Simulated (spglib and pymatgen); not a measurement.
# CsTm(WO$_{4}$)$_{2}$ structure problem

```
CsTm(WO4)2
1.0
    5.98727     0.00000     0.00000
   -2.99364     5.18513     0.00000
    0.00000     0.00000     8.13607
Cs Tm W O
1 1 2 8
Direct
  0.00000   0.00000   0.00000
  0.00000   0.00000   0.50000
  0.33333   0.66667   0.26683
  0.66667   0.33333   0.73317
  0.16897   0.83103   0.33724
  0.83103   0.16897   0.66276
  0.16897   0.33794   0.33724
  0.83103   0.66206   0.66276
  0.66206   0.83103   0.33724
  0.33794   0.16897   0.66276
  0.33333   0.66667   0.05182
  0.66667   0.33333   0.94818
```

### Question
Compute the reciprocal basis b1, b2, b3 (a_i·b_j = 2π δ_ij).

### Answer
rows in 1/Å:
```
1.0494  0.6059  0.0000
0.0000  1.2118  0.0000
0.0000  0.0000  0.7723
```

Zone volume 0.9821 Å⁻³.

### Question
How many irreducible k-points remain of a Γ-centred 12×12×6 mesh, with time reversal?

### Answer
100 of 864.

### Question
Give a standard band path and its points in this reciprocal basis.

### Answer
Several could match; the one computed here: the path of Hinuma et al. (seekpath, lattice type hP2): Γ–M, M–K, K–Γ, Γ–A, A–L, L–H, H–A, L–M, H–K.

```csv
point,k1,k2,k3
Γ,0.0000,0.0000,0.0000
M,0.5000,0.0000,0.0000
K,0.3333,0.3333,0.0000
A,0.0000,0.0000,0.5000
L,0.5000,0.0000,0.5000
H,0.3333,0.3333,0.5000
```

The structure is the DFT-relaxed one (GGA, GGA+U or r2SCAN) of Materials Project entry mp-1213213. Analysis: spglib and pymatgen, 0.01 Å.
